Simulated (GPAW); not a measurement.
Input and output of a self-consistent single point for LiF (I4mm, 2 atoms in the cell) (GPAW).

Computed with PBE, GPAW PAW datasets PBE (gpaw-data 1.0.1) (plane waves; GPAW).

The change in words: 1 x 1 x 1 supercell, one F atom moved by 0.02 angstrom along z. Reference geometry:
```xyz
2
Lattice="0.0000 2.0210 2.0210 2.0210 0.0000 2.0210 2.0210 2.0210 0.0000" Properties=species:S:1:pos:R:3 pbc="T T T"
Li     0.0000     0.0000     0.0000
F      2.0210     2.0210     2.0210
```

Reference input (self-consistent single point, DFT PBE, plane waves, GPAW PAW datasets PBE (gpaw-data 1.0.1)): mode = pw; ecut = 950 eV; xc = PBE; kpts = 8 8 8; mesh shift (steps) = 0 0 0; occupations.name = fermi-dirac; occupations.width = 0.05 eV; nbands = -6; convergence.bands = -4; symmetry.symmorphic = false; symmetry.tolerance = 0.0005; maxiter = 150. This run's input differs from it in these lines:

```diff
@@ -9,3 +9,3 @@
               positions=[[0.000000, 0.000000, 0.000000],
-                         [2.021045, 2.021045, 2.021045]],
+                         [2.021045, 2.021045, 2.041045]],
               pbc=True)
```

The program printed (abridged):

```
     iter     time        total  log10-change:
                         energy   eigst   dens
iter:   1 --:--:--    -9.795652   +1.05
iter:   2 --:--:--    -9.741367   -0.11  -1.13
iter:   3 --:--:--    -9.587798   -0.63  -1.17
iter:   4 --:--:--    -9.597053   -1.20  -1.39
iter:   5 --:--:--    -9.599665   -2.67  -1.79
iter:   6 --:--:--    -9.601192   -2.13  -2.77
iter:   7 --:--:--    -9.599740c  -2.66  -2.36
iter:   8 --:--:--    -9.599692c  -4.37  -3.08
iter:   9 --:--:--    -9.599693c  -5.43  -3.90
iter:  10 --:--:--    -9.599693c  -6.84  -3.99
iter:  11 --:--:--    -9.599692c  -6.32  -4.06c
iter:  12 --:--:--    -9.599692c  -7.86c -4.79c
Converged after 12 iterations.

Dipole moment: (0.000000, 0.000000, 0.001207) |e|*Ang

Energy contributions relative to reference atoms: (reference = -2916.868605)

Kinetic:        +11.029852
Potential:      -10.759453
External:        +0.000000
XC:              -9.886201
Entropy (-ST):   -0.000000
Local:           +0.016109
SIC:             +0.000000
--------------------------
Free energy:     -9.599692
Extrapolated:    -9.599692

Showing only first 2 kpts
 Kpt  Band  Eigenvalues  Occupancy
  0     2     -0.74621    2.00000
  0     3     -0.74621    2.00000
  0     4      8.23471    0.00000
  0     5     23.26856    0.00000

  1     2     -0.89589    2.00000
  1     3     -0.89546    2.00000
  1     4      8.87342    0.00000
  1     5     20.78696    0.00000

Fermi level: 2.58780

Gap: 8.981 eV
Transition (v -> c):
  (s=0, k=0, n=3, [0.00, 0.00, 0.00]) -> (s=0, k=0, n=4, [0.00, 0.00, 0.00])
No difference between direct/indirect transitions
Energy (eV): -9.599692

Forces in eV/Ang:
  0 Li    0.00000    0.00000    0.03911
  1 F     0.00000    0.00000   -0.03910

Stress tensor:
    -0.008568     0.000000     0.000000
     0.000000    -0.008568     0.000000
     0.000000     0.000000    -0.009001
Stress (GPa, Voigt): [-1.3728 -1.3728 -1.4421  0.      0.      0.    ]
```

The run converged in 12 iterations. GPAW prints stress with tension positive. Against the reference run the free energy stays essentially unchanged (within 1 meV/atom), the largest force goes from 0.000 to 0.039 eV/Å and the gap on the mesh stays at 8.981 eV.

At such cutoffs GPAW's stress carries a finite-basis (Pulay) error, which enters relaxed cells too; its log prints stress with tension positive.

The starting cell has typed, rounded lattice constants, without a prior relaxation at this level. Its lattice was rescaled by up to half a per cent. For this run, on top of that: 1 x 1 x 1 supercell, one F atom moved by 0.02 angstrom along z.
